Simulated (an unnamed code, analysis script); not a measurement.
**Free-standing triangular Mn monolayer, spacing 3.048 Å: how near to magnetism**

Wanted: E(M), the field that holds each moment, and the spin susceptibility of a free-standing triangular Mn monolayer, spacing 3.048 Å.

Calculated with the unnamed code; PBE, PAW set soft_1.

## 1. The structure

The cell holds 1 atom: 1 Mn. Its edges and angles: a = 3.048 Å, b = 3.048 Å, c = 14.000 Å, α = 90.0°, β = 90.0°, γ = 120.0°. An idealised lattice of chosen spacing, in vacuum. Vacuum lies along c.

As a file:

```cif
data_structure
_symmetry_space_group_name_H-M 'P 1'
_symmetry_Int_Tables_number 1
_cell_length_a 3.0480
_cell_length_b 3.0480
_cell_length_c 14.0000
_cell_angle_alpha 90.000
_cell_angle_beta 90.000
_cell_angle_gamma 120.000
_cell_volume 112.64
loop_
_atom_site_label
_atom_site_type_symbol
_atom_site_fract_x
_atom_site_fract_y
_atom_site_fract_z
_atom_site_occupancy
Mn1 Mn 0.00000 0.00000 0.50000 1
```

## 2. Two spin channels first

The work starts on two spin channels, which tell the size of the moments.

File input.yaml:

```yaml
crystal:
  lattice:
    - [3.048, 0.0, 0.0]
    - [-1.524, 2.639645, 0.0]
    - [0.0, 0.0, 14.0]
  atoms:
    - { symbol: Mn, position: [0.0, 0.0, 0.5], spin: 3.5 }
magnetization:
  spin_polarized: true
kpoints:
  mp_grid: { grid: [7, 7, 1] }
hamiltonian:
  xc: pbe
  pseudopotentials: { kind: paw, paw: { folder: soft_1 } }
scf:
  occupations: { method: fermi_dirac, width: 0.05 }
  max_iter: 120
  convergence: { dr2_threshold: 1.0e-08 }
  lower_state_search: "off"
output:
  write_density: true
  write_potential: true
  elf: true
  volumetric_format: npy
```

The run is started by

```
$ dft run input.yaml --threads 2 --pin off --max-ram 5120MiB --backend cpu --events-out ev --progress --plain --runs-dir out
```

Numbers of over 12 decimals in the logs are rounded to 6 here.

The log of the run:

```text
Engine: dft, aarch64-unknown-linux-gnu
Pseudopotentials: kind: paw
Pseudopotential: Mn, paw, valence charge 15, recommended cutoff 420 eV (normal), soft_1/Mn.paw
Functional definition: PBE
  parameter kappa = 0.804
  parameter beta = 0.066725
  exchange = pbe_x(kappa = kappa, mu = beta*pi^2/3)
  correlation = pbe_c(beta = beta)
Crystal: 1 atoms, lattice volume = 112.639 Å³
Basis set: ecut = 420 eV, 2171 PW (Γ)
Bands: 14, of which v1, the nominal top of the filled ones, is band 8 counted from 1 (7 counted from 0)
Symmetry: 24 space group operations
Space group: P6/mmm (ITA 191), of the structure as read, at distance tolerance 4.8e-5 Å
Magnetic group: BNS 191.233 (UNI 1463), of the structure as read, at distance tolerance 4.8e-5 Å
k-points: 8 of 49
Non-local potential: Mn, projectors of the file, l = 0: 3, l = 1: 2, l = 2: 3, l = 3: 1
PAW form: soft (Blöchl's): semilocal exchange-correlation on the pseudo side does not see the compensation charge
PAW one-centre angular grid: Mn, 590 points (default); XC on 64 Gauss nodes
Initial density: superposition of atomic densities (neutral atoms: chi_scale 0, normalization atom)
Starting moments: Σ|m| = 3.5 μB on 1 of 1 site
Initial wavefunctions: pseudopotential atomic-orbital guess
Functional: x = pbe(κ = 0.804, μ = 0.219515), c = pbe(β = 0.066725)
SCF iter   1: F=—  HF=-3896.951764 eV  |F-HF|=—  |Δ(HF+E_count)|=         —  Δρ=4.79e-2 (↑4.79e-2 ↓1.58e-2)  dr2=2.23e0  dr2_m=8.27e-1  M=4.264 μB ∫|m|=4.264 μB  β_m=0.30  ethr=3.10e-3  ⟨swp⟩=6.0  Hψ=1203  notcnv=0
preconditioner: auto → LDOS  [metal: Δε(μ)=0.050 eV  Ē_g=6.811 eV  σ=0.050 eV  W_gap=0.24  n_scr=8 (ndim 8)  ℏωp=9.3 eV  f_vac=0.669  D(μ)=4.25/eV (n_scr^D=40)]
spin=Collinear: LDOS preconditioning applied to the charge; magnetization (m = ρ↑ − ρ↓) channel mixes plain (no charge-response kernel on spin).
SCF iter   2: F=—  HF=-3896.799733 eV  |F-HF|=—  |Δ(HF+E_count)|=   1.52e-1  Δρ=3.38e-2 (↑3.38e-2 ↓1.46e-2)  dr2=9.77e-1  dr2_m=5.34e-1  M=4.367 μB ∫|m|=4.367 μB  β_m=0.30  ethr=3.10e-3  ⟨swp⟩=2.0  Hψ=439  notcnv=0  defer=6
Mixer restart at iter 2: flushing history
spin-set hold released at iteration 2 (the charge has settled, or the pull on large starting moments outlasts its swing): the magnetisation degrees of freedom join the quasi-Newton model from the next iteration; the mixer history was flushed
SCF iter   3: F=—  HF=-3896.768763 eV  |F-HF|=—  |Δ(HF+E_count)|=   3.10e-2  Δρ=2.43e-2 (↑2.43e-2 ↓1.32e-2)  dr2=4.83e-1  dr2_m=3.36e-1  M=4.500 μB ∫|m|=4.500 μB  β_m=0.65  ethr=3.10e-3  ⟨swp⟩=1.9  Hψ=284  notcnv=0  defer=6
SCF iter   4: F=—  HF=-3896.754115 eV  |F-HF|=—  |Δ(HF+E_count)|=   1.46e-2  Δρ=7.29e-3 (↑4.80e-3 ↓7.29e-3)  dr2=1.35e-1  dr2_m=4.38e-3  M=4.552 μB ∫|m|=4.552 μB  β_m=0.56  ethr=3.10e-3  ⟨swp⟩=2.3  Hψ=359  notcnv=0  defer=6
SCF iter   5: F=—  HF=-3896.734826 eV  |F-HF|=—  |Δ(HF+E_count)|=   1.93e-2  Δρ=4.11e-3 (↑1.50e-3 ↓4.11e-3)  dr2=1.78e-2  dr2_m=6.90e-3  M=4.564 μB ∫|m|=4.564 μB  β_m=0.78  ethr=8.99e-4  ⟨swp⟩=2.6  Hψ=423  notcnv=0  defer=4
SCF iter   6: F=—  HF=-3896.744676 eV  |F-HF|=—  |Δ(HF+E_count)|=   9.85e-3  Δρ=1.93e-3 (↑1.93e-3 ↓5.10e-4)  dr2=9.34e-3  dr2_m=7.04e-4  M=4.555 μB ∫|m|=4.556 μB  β_m=0.73  ethr=1.19e-4  ⟨swp⟩=2.4  Hψ=335  notcnv=0  defer=4
SCF iter   7: F=—  HF=-3896.743760 eV  |F-HF|=—  |Δ(HF+E_count)|=   9.16e-4  Δρ=1.14e-3 (↑4.71e-4 ↓1.14e-3)  dr2=1.05e-3  dr2_m=5.52e-4  M=4.579 μB ∫|m|=4.579 μB  β_m=0.87  ethr=6.23e-5  ⟨swp⟩=2.4  Hψ=378  notcnv=0  defer=4
SCF iter   8: F=—  HF=-3896.744117 eV  |F-HF|=—  |Δ(HF+E_count)|=   3.57e-4  Δρ=3.18e-4 (↑1.55e-4 ↓3.18e-4)  dr2=6.11e-5  dr2_m=4.60e-5  M=4.577 μB ∫|m|=4.577 μB  β_m=0.93  ethr=7.00e-6  ⟨swp⟩=2.2  Hψ=352  notcnv=0  defer=4
SCF iter   9: F=—  HF=-3896.744169 eV  |F-HF|=—  |Δ(HF+E_count)|=   5.15e-5  Δρ=7.68e-5 (↑2.98e-5 ↓7.68e-5)  dr2=5.65e-6  dr2_m=2.09e-6  M=4.579 μB ∫|m|=4.579 μB  β_m=0.97  ethr=4.08e-7  ⟨swp⟩=2.1  Hψ=344  notcnv=0  defer=4
SCF iter  10: F=—  HF=-3896.744169 eV  |F-HF|=—  |Δ(HF+E_count)|=   4.80e-7  Δρ=1.77e-5 (↑7.11e-6 ↓1.77e-5)  dr2=2.62e-7  dr2_m=1.33e-7  M=4.580 μB ∫|m|=4.580 μB  β_m=0.98  ethr=3.77e-8  ⟨swp⟩=2.1  Hψ=290  notcnv=0  defer=4
iter 11 met the thresholds in force, and the SCF goes on: an eigenvalue changes by 0.40 meV, over its tolerance of 0.16 meV (output.eigenvalues, Limitations)
SCF iter  11: F=-3896.744170 eV  HF=-3896.744170 eV  |F-HF|=1.41e-9  |Δ(HF+E_count)|=   1.78e-7  Δρ=2.06e-6 (↑5.08e-7 ↓2.06e-6)  dr2=2.76e-9  dr2_m=1.07e-9  M=4.579 μB ∫|m|=4.580 μB  β_m=0.99  ethr=6.67e-11  ⟨swp⟩=4.1  Hψ=908  notcnv=0
SCF iter  12: F=-3896.744170 eV  HF=-3896.744170 eV  |F-HF|=2.07e-10  |Δ(HF+E_count)|=   3.14e-9  Δρ=5.00e-7 (↑2.47e-7 ↓5.00e-7)  dr2=2.55e-10  dr2_m=7.10e-11  M=4.579 μB ∫|m|=4.580 μB  ethr=1.84e-11  ⟨swp⟩=1.4  Hψ=689  notcnv=0
SCF 1 converged in 12 iterations: F = -3896.744170 eV  dr2 = 2.55e-10
  greatest PAW one-centre occupation: 1.000 electrons in one spin orbital (limit 2), on the Mn atom at site 0 (counted from 0), in its partial waves of l = 0
WARN: The output density's exchange-correlation potential varies sharply where the density is thin. Do not read a vacuum level from v_tot or v_xc, or from such a field of the output density. On a cell that repeats whose density bears no net charge and no dipole along the vacuum's axis use v_es (v_loc + v_h of the components); under efield.dipole_correction with no amplitude use v_es + v_field, which holds any externa [...]
SCF converged after 12 iterations
an eigenvalue changed by more than its tolerance at an iteration that met the thresholds in force, so the SCF went on 1 time: the last check found none over its tolerance
Magnetization: 4.5795 μB (9.7897 up, 5.2103 down)
Absolute magnetization: 4.5796 μB (∫|ρ↑−ρ↓|, with the PAW one-centre terms)
Spin contamination: 0.0350 ħ² per cell (⟨S²⟩ above its minimum at these occupations)
Per-site moments (μB) at R_I (Å): [(4.288861, 1.257300)]
Free energy (F): -3896.744170 eV
Harris-Foulkes:  -3896.744170 eV  (|F-HF|=2.07e-10)
Internal energy: -3896.725380 eV  (E = F + TS)
E sigma→0 (E₀):  -3896.734775 eV
Entropy (-TS):   -0.018790 eV (-18.790 meV/atom)
Fermi energy:    -0.740356 eV
--- Per-component energies (eV) ---
  E_band       = -478.885446
  E_kinetic    = 309.345231
  E_local      = -7132.199880  (includes V_loc(G=0)·N_el)
  E_nonlocal   = 466.196273
  E_hartree    = 3183.005608
  E_xc         = -104.357446
  E_vxc        = -133.001199  (∫ρ·V_xc dr)
  E_paw        = -1331.244852  (= ΣΔE_a)
  E_vpaw       = -355.236327  (= ΣTr[D̂ρ^β])
  E_aug_tail   = 0.000104  (compensation charges beyond the density's cutoff)
  E_ewald      = 712.529583
  E_smearing   = -0.018790  (= −TS)
  E_closure    = -0.000000  (closes the sum)
  Σ components = -3896.744170   (vs F -3896.744170, Δ=0.00e0)
--- Band table (eV; the first three rows and the last of 16) ---
  k-point 0 ↑: bands = [... 4 lower, -6.1060, -4.0848, -3.5108, -3.5108, -3.3528, -3.3528, -1.2830, 1.9221, ... 2 higher]
  k-point 1 ↑: bands = [... 4 lower, -5.6336, -3.9982, -3.6308, -3.6085, -3.3840, -3.3449, -0.6389, 2.3473, ... 2 higher]
  k-point 2 ↑: bands = [... 4 lower, -4.6309, -4.0351, -3.8052, -3.4535, -3.3996, -2.9454, 0.9007, 3.6239, ... 2 higher]
  k-point 7 ↓: bands = [... 4 lower, -0.9033, -0.8731, -0.3763, 0.1124, 0.3945, 2.7207, 5.2486, 5.4750, ... 2 higher]
```

The job ended after 4.4 s (2 threads of Arm Neoverse V2, shared host; peak memory 0.35 GiB).

Spin moment in the atom's sphere by atom:

| atom | spin moment in the atom's sphere (μB) |
| --- | --- |
| Mn1 | 4.29 |

The run ends ferromagnetic, with a net moment of 4.58 μB a cell. With one Mn atom carrying the moment, parallel order of its images is forced by the cell, not found.

Spin density in the ca plane at fractional y = 0.000, with atoms of Mn within 0.2 Å of it.

Values in e/Å³, 5 rows by 16 columns, each cell a mean:
```
0.0 0.0 0.0 0.0 0.0 0.0 0.1 1.3 2.0 0.1 0.0 0.0 0.0 0.0 0.0 0.0
0.0 0.0 0.0 0.0 0.0 0.0 0.0 0.1 0.1 0.0 0.0 0.0 0.0 0.0 0.0 0.0
0.0 0.0 0.0 0.0 0.0 0.0 0.0 0.0 0.0 0.0 0.0 0.0 0.0 0.0 0.0 0.0
0.0 0.0 0.0 0.0 0.0 0.0 0.0 0.2 0.3 0.0 0.0 0.0 0.0 0.0 0.0 0.0
0.0 0.0 0.0 0.0 0.0 0.0 0.1 2.0 3.3 0.1 0.0 0.0 0.0 0.0 0.0 0.0
```
Columns run along c (14.0 Å), rows up along a (3.0 Å). Atoms in or near the plane, at fractional coordinates: Mn at (0.50, 0.00).

Valence density in the ca plane at fractional y = 0.000, with atoms of Mn within 0.2 Å of it. It is the smooth field of the valence electrons, not physical close to the nuclei.

Ten steps, logarithmic in the rise over the least value, from '0' (0 e/Å³) to '9' (25 e/Å³), each cell a mean:
```
0000000000000000015897310000000000000000
0000000000000000012453100000000000000000
0000000000000000001111000000000000000000
0000000000000000000110000000000000000000
0000000000000000000111000000000000000000
0000000000000000001232100000000000000000
0000000000000000014675200000000000000000
0000000000000000025998410000000000000000
```
Columns run along c (14.0 Å), rows up along a (3.0 Å). Atoms in or near the plane, at fractional coordinates: Mn at (0.50, 0.00).

ELF in the ca plane at fractional y = 0.000, with atoms of Mn within 0.2 Å of it. It is the smooth field of the valence electrons, not physical close to the nuclei.

Ten even steps from '0' (0.00) to '9' (0.77), each cell a mean:
```
0000000000000011225887422110000000000000
0000000000000012223454222100000000000000
0000000000000012222222232100000000000000
0000000000000012344444443100000000000000
0000000000000012333333332100000000000000
0000000000000012222232222100000000000000
0000000000000012224675322100000000000000
0000000000000011236997422110000000000000
```
Columns run along c (14.0 Å), rows up along a (3.0 Å). Atoms in or near the plane, at fractional coordinates: Mn at (0.50, 0.00).

## 3. Denser mesh

Levels at the Fermi energy are partly filled, so moments and energy differences can hang on the k-mesh, and the state is solved again on a denser one.

input.yaml, the sections that differ from step 2:

```yaml
crystal:
  lattice:
    - [3.048, 0.0, 0.0]
    - [-1.524, 2.639645, 0.0]
    - [0.0, 0.0, 14.0]
  atoms:
    - { symbol: Mn, position: [0.0, 0.0, 0.5], spin: 4.29 }
kpoints:
  mp_grid: { grid: [20, 20, 1] }
basis:
  ecutwfc: 420.0
checkpoint:
  read: start
  write: ck
  compress: false
  write_wavefunctions: false
  write_every: 100000
# magnetization, hamiltonian, scf: as in step 2
# output: removed
```

The log of the run:

```text
[...]
SCF converged after 9 iterations
[...]
Magnetization: 4.6152 μB (9.8076 up, 5.1924 down)
Absolute magnetization: 4.6153 μB (∫|ρ↑−ρ↓|, with the PAW one-centre terms)
[...]
Per-site moments (μB) at R_I (Å): [(4.296789, 1.257300)]
Free energy (F): -3896.713315 eV
[...]
Internal energy: -3896.691728 eV  (E = F + TS)
E sigma→0 (E₀):  -3896.702522 eV
Entropy (-TS):   -0.021587 eV (-21.587 meV/atom)
Fermi energy:    -0.816708 eV
[...]
```

Wall time 3.3 s (2 threads); peak memory 0.44 GiB; 6.4 s of CPU time.

Spin moment in the atom's sphere by atom:

| atom | spin moment in the atom's sphere (μB) |
| --- | --- |
| Mn1 | 4.30 |

The run ends ferromagnetic, with a net moment of 4.62 μB a cell, against 4.58 μB on the first mesh.

## 4. Without spin

The state without spin is the zero of E(M).

input.yaml, the sections that differ from step 3:

```yaml
crystal:
  lattice:
    - [3.048, 0.0, 0.0]
    - [-1.524, 2.639645, 0.0]
    - [0.0, 0.0, 14.0]
  atoms:
    - { symbol: Mn, position: [0.0, 0.0, 0.5] }
scf:
  occupations: { method: fermi_dirac, width: 0.05 }
  max_iter: 120
  convergence: { dr2_threshold: 1.0e-08 }
# kpoints, hamiltonian, basis: as in step 3
# magnetization: removed
# checkpoint: removed
```

The run is started by

```
$ dft run input.yaml --threads 1 --pin off --max-ram 2560MiB --backend cpu --events-out ev --progress --plain --runs-dir out
```

The log of the run:

```text
[...]
Crystal: 1 atoms, lattice volume = 112.639 Å³
Basis set: ecut = 420 eV, 2171 PW (Γ)
Bands: 12, of which v1, the nominal top of the filled ones, is band 8 counted from 1 (7 counted from 0)
Symmetry: 24 space group operations
[...]
k-points: 44 of 400
[...]
SCF iter   1: F=—  HF=-3894.738467 eV  |F-HF|=—  |Δ(HF+E_count)|=         —  Δρ=4.29e-2  dr2=2.24e0  ethr=3.10e-3  ⟨swp⟩=5.6  Hψ=2940  notcnv=0
[...]
SCF iter  10: F=-3894.391276 eV  HF=-3894.391276 eV  |F-HF|=2.93e-9  |Δ(HF+E_count)|=   1.66e-8  Δρ=2.06e-6  dr2=3.88e-9  ethr=6.67e-11  ⟨swp⟩=2.7  Hψ=1108  notcnv=0
SCF 1 converged in 10 iterations: F = -3894.391276 eV  dr2 = 3.88e-9
[...]
SCF converged after 10 iterations
Free energy (F): -3894.391276 eV
[...]
Internal energy: -3894.317605 eV  (E = F + TS)
E sigma→0 (E₀):  -3894.354440 eV
Entropy (-TS):   -0.073671 eV (-73.671 meV/atom)
Fermi energy:    -2.263086 eV
[...]
```

Wall time 2.6 s (1 thread); peak memory 0.4 GiB.

The free collinear run lies 2322 meV below it.

## 5. Without spin, levels printed

input.yaml: that of step 4 with these lines changed.

```diff
@@ -18 +18,3 @@
   ecutwfc: 420.0
+output:
+  eigenvalues: true
```

The log of the run:

```text
[...]
Crystal: 1 atoms, lattice volume = 112.639 Å³
Basis set: ecut = 420 eV, 2171 PW (Γ)
Bands: 12, of which v1, the nominal top of the filled ones, is band 8 counted from 1 (7 counted from 0)
Symmetry: 24 space group operations
[...]
k-points: 44 of 400
[...]
Fermi energy:    -2.263086 eV
[...]
--- Band table (eV; the first three rows and the last of 44) ---
  k-point 0: bands = [... 4 lower, -5.8323, -2.7476, -2.4600, -2.4600, -1.8722, -1.8722, -0.9648, 2.1189]
  k-point 1: bands = [... 4 lower, -5.7722, -2.7343, -2.4775, -2.4369, -1.9551, -1.8768, -0.8400, 2.1703]
  k-point 2: bands = [... 4 lower, -5.5936, -2.6962, -2.5261, -2.3691, -2.1297, -1.8904, -0.5387, 2.3247]
  k-point 43: bands = [... 4 lower, -2.8626, -2.6815, -2.6692, -2.5502, -2.1680, 2.3455, 2.7834, 3.6509]
[key lines of the parts left out:]
SCF converged after 10 iterations
Free energy (F): -3894.391276 eV
```

Run time: 2.8 s. Hardware: 1 thread; peak memory 0.4 GiB.

## 6. Total moment fixed at 0.714 μB

Two Fermi levels, one a spin, hold the total moment exactly, which reaches states that a free run would leave.

input.yaml, the sections that differ from step 5:

```yaml
crystal:
  lattice:
    - [3.048, 0.0, 0.0]
    - [-1.524, 2.639645, 0.0]
    - [0.0, 0.0, 14.0]
  atoms:
    - { symbol: Mn, position: [0.0, 0.0, 0.5], spin: 0.714 }
magnetization:
  spin_polarized: true
  initial_magnetization: 0.714
  spin_locking: { lock_magnetization: hard }
scf:
  occupations: { method: fermi_dirac, width: 0.05 }
  max_iter: 120
  convergence: { dr2_threshold: 1.0e-08 }
  lower_state_search: "off"
# kpoints, hamiltonian, basis: as in step 5
# output: removed
```

The log of the run:

```text
[...]
Crystal: 1 atoms, lattice volume = 112.639 Å³
Basis set: ecut = 420 eV, 2171 PW (Γ)
Bands: 12, of which v1, the nominal top of the filled ones, is band 8 counted from 1 (7 counted from 0)
Symmetry: 24 space group operations
[...]
k-points: 44 of 400
[...]
Starting moments: Σ|m| = 0.714 μB on 1 of 1 site
[...]
SCF iter   1: F=—  HF=-3894.817463 eV  |F-HF|=—  |Δ(HF+E_count)|=         —  Δρ=2.27e-2 (↑2.27e-2 ↓2.16e-2)  dr2=2.29e0  dr2_m=2.22e-2  M=0.714 μB ∫|m|=0.751 μB  β_m=0.30  ethr=3.10e-3  ⟨swp⟩=5.6  Hψ=5885  notcnv=0
[...]
SCF iter  18: F=-3894.789014 eV  HF=-3894.789014 eV  |F-HF|=1.42e-9  |Δ(HF+E_count)|=   6.08e-9  Δρ=1.36e-6 (↑5.01e-7 ↓1.36e-6)  dr2=5.35e-10  dr2_m=7.27e-10  M=0.714 μB ∫|m|=1.151 μB  ethr=6.67e-11  ⟨swp⟩=1.3  Hψ=3208  notcnv=0
SCF 1 converged in 18 iterations: F = -3894.789014 eV  dr2 = 5.35e-10
[...]
SCF converged after 18 iterations
Stability checked in part: among states of this total moment the steps that led to this state did not find it unstable. No probe was made; neither looks for a lower state of another moment (fixed_total_moment; see scf.lower_state_search)
Magnetization: 0.7140 μB (7.8570 up, 7.1430 down)
Absolute magnetization: 1.5047 μB (∫|ρ↑−ρ↓|, with the PAW one-centre terms)
[...]
Per-site moments (μB) at R_I (Å): [(0.647762, 1.257300)]
Free energy (F): -3894.789014 eV
[...]
Internal energy: -3894.741355 eV  (E = F + TS)
E sigma→0 (E₀):  -3894.765185 eV
Entropy (-TS):   -0.047659 eV (-47.659 meV/atom)
Fermi energy:    -1.943580 (↑ -1.981891, ↓ -1.905269) eV
[...]
```

Elapsed: 8.6 s, on 1 thread; peak memory 0.41 GiB.

The energy is -398 meV from the state without spin, and the largest site carries 0.648 μB.

## 7. Total moment fixed at 1.429 μB

input.yaml, the sections that differ from step 6:

```yaml
crystal:
  lattice:
    - [3.048, 0.0, 0.0]
    - [-1.524, 2.639645, 0.0]
    - [0.0, 0.0, 14.0]
  atoms:
    - { symbol: Mn, position: [0.0, 0.0, 0.5], spin: 1.429 }
magnetization:
  spin_polarized: true
  initial_magnetization: 1.429
  spin_locking: { lock_magnetization: hard }
# kpoints, hamiltonian, scf, basis: as in step 6
```

The log of the run:

```text
[...]
Crystal: 1 atoms, lattice volume = 112.639 Å³
Basis set: ecut = 420 eV, 2171 PW (Γ)
Bands: 13, of which v1, the nominal top of the filled ones, is band 8 counted from 1 (7 counted from 0)
Symmetry: 24 space group operations
[...]
k-points: 44 of 400
[...]
Starting moments: Σ|m| = 1.429 μB on 1 of 1 site
[...]
Magnetization: 1.4290 μB (8.2145 up, 6.7855 down)
Absolute magnetization: 1.6801 μB (∫|ρ↑−ρ↓|, with the PAW one-centre terms)
[...]
Per-site moments (μB) at R_I (Å): [(1.472754, 1.257300)]
Free energy (F): -3894.948227 eV
[...]
Internal energy: -3894.904514 eV  (E = F + TS)
E sigma→0 (E₀):  -3894.926370 eV
Entropy (-TS):   -0.043713 eV (-43.713 meV/atom)
Fermi energy:    -2.061860 (↑ -2.487852, ↓ -1.635868) eV
[...]
[key lines of the parts left out:]
SCF converged after 12 iterations
```

Elapsed: 6.2 s, on 1 thread; peak memory 0.42 GiB.

The energy is -557 meV from the state without spin, and the largest site carries 1.47 μB.

## 8. Total moment fixed at 3.571 μB

input.yaml, the sections that differ from step 7:

```yaml
crystal:
  lattice:
    - [3.048, 0.0, 0.0]
    - [-1.524, 2.639645, 0.0]
    - [0.0, 0.0, 14.0]
  atoms:
    - { symbol: Mn, position: [0.0, 0.0, 0.5], spin: 3.571 }
magnetization:
  spin_polarized: true
  initial_magnetization: 3.571
  spin_locking: { lock_magnetization: hard }
# kpoints, hamiltonian, scf, basis: as in step 7
```

The log of the run:

```text
[...]
Crystal: 1 atoms, lattice volume = 112.639 Å³
Basis set: ecut = 420 eV, 2171 PW (Γ)
Bands: 14, of which v1, the nominal top of the filled ones, is band 8 counted from 1 (7 counted from 0)
Symmetry: 24 space group operations
[...]
k-points: 44 of 400
[...]
Starting moments: Σ|m| = 3.571 μB on 1 of 1 site
[...]
Magnetization: 3.5710 μB (9.2855 up, 5.7145 down)
Absolute magnetization: 3.6794 μB (∫|ρ↑−ρ↓|, with the PAW one-centre terms)
[...]
Per-site moments (μB) at R_I (Å): [(3.531971, 1.257300)]
Free energy (F): -3896.287331 eV
[...]
Internal energy: -3896.247171 eV  (E = F + TS)
E sigma→0 (E₀):  -3896.267251 eV
Entropy (-TS):   -0.040160 eV (-40.160 meV/atom)
Fermi energy:    -1.421717 (↑ -2.118373, ↓ -0.725062) eV
[...]
[key lines of the parts left out:]
SCF converged after 11 iterations
```

The job ended after 5.8 s (1 thread; peak memory 0.42 GiB).

The energy is -1896 meV from the state without spin, and the largest site carries 3.53 μB.

[end of part 1 of 2]

[Logs and program files are shortened in this print: banners, set-up blocks, solver, clock and traceback lines can be left out without a mark of their own.]

[Logs are printed without paths, hosts, clocks, repeated set-up lines and the standing remarks that a program may print on its own settings, such as how far it seeks lower states.]

[Hosts, paths, dates, database ids (printed as entryN), source tags and the programs' standing remarks are cut or masked in the printed files.]
